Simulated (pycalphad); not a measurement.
# Effect of Mg content in Al-Mn-Mg

Computed with pycalphad from the COST 507 light-alloy database (1999), at 1 atm. The data set is of 1999 and partly superseded. Phase fractions are per mole of atoms.

| alloy | liquidus (K) | first solid | solidus (K) | phases at 570 K |
|---|---|---|---|---|
| Al-0.6907Mn-1.114Mg (wt.%) | … | FCC_A1 | … | … |
| Al-0.6916Mn-2.232Mg (wt.%) | 921 | FCC_A1 | 896 | FCC_A1 0.98, AL6MN 0.02 |
| Al-0.6933Mn-4.474Mg (wt.%) | 910 | FCC_A1 | 859 | FCC_A1 0.98, AL6MN 0.02 |
| Al-0.6967Mn-8.993Mg (wt.%) | 896 | AL6MN | 791 | FCC_A1 0.89, ALMG_BETA 0.08, AL6MN 0.02 |

**Question.** Fill in the missing entries.

**Answer.** 
- Al-0.6907Mn-1.114Mg (wt.%), liquidus (K): 927
- Al-0.6907Mn-1.114Mg (wt.%), solidus (K): 915
- Al-0.6907Mn-1.114Mg (wt.%), phases at 570 K: FCC_A1 0.96, AL12MN 0.04

Database names, with the compositions (at.%) that they take in these runs: AL6MN: Al 86 Mn 14; AL12MN: Al 92 Mn 8; ALMG_BETA: Al 61 Mg 39. FCC_A1 is fcc.
